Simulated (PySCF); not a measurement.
Gas-phase reaction: SnI2 + 6 H → SnH4 + 2 HI

Computed with PySCF and rigid-rotor harmonic-oscillator thermochemistry at 1 bar. † marks an energy on the PBE0/def2-TZVP geometry and frequencies; other levels use their own. MP2 and CCSD(T) freeze the core. Open shells (unrestricted): H (multiplicity 2); the rest are closed-shell singlets. I, Sn: scalar-relativistic def2 core potential, no spin-orbit coupling. MP2 isn't extrapolated to the basis-set limit; its ΔH°(298 K) is -977.7 kJ in def2-SVP and -1009.7 kJ in def2-TZVPP. CCSD(T) isn't extrapolated to the basis-set limit; its ΔH°(298 K) is -1062.2 kJ in def2-SVP and -1115.2 kJ in def2-TZVPP. The harmonic model lacks anharmonicity and excited electronic states, which grow with temperature; levels with a mode under 35 cm⁻¹ are left out. Soft modes under 120 cm⁻¹ make the harmonic entropy rough for SnI2.

| level | ΔE electronic, kJ | ΔH°(298 K), kJ | ΔS°(298 K), J/K | ΔG°(1000 K), kJ |
|---|---|---|---|---|
| CCSD(T)/def2-TZVPP† | -1185 | -1115 | -392 | -694 |
| M06-2X/def2-TZVP† | -1112 | -1042 | -392 | -620 |
| MP2/def2-SVP† | -1048 | -978 | -392 | -556 |
| MP2/def2-TZVPP† | -1080 | -1010 | -392 | -588 |
| PBE0/def2-QZVP† | -1114 | -1044 | -392 | -623 |
| PBE0/def2-SVP† | -1102 | -1032 | -392 | -610 |
| PBE0/def2-TZVP | -1110 | -1040 | -392 | -618 |
| LDA/def2-TZVP† | -1251 | -1181 | -392 | -759 |
| ωB97X-V/def2-TZVP† | -1172 | -1102 | -392 | -681 |
ΔH° is lowest at LDA/def2-TZVP† and highest at MP2/def2-SVP†. No reference value is set beside these.
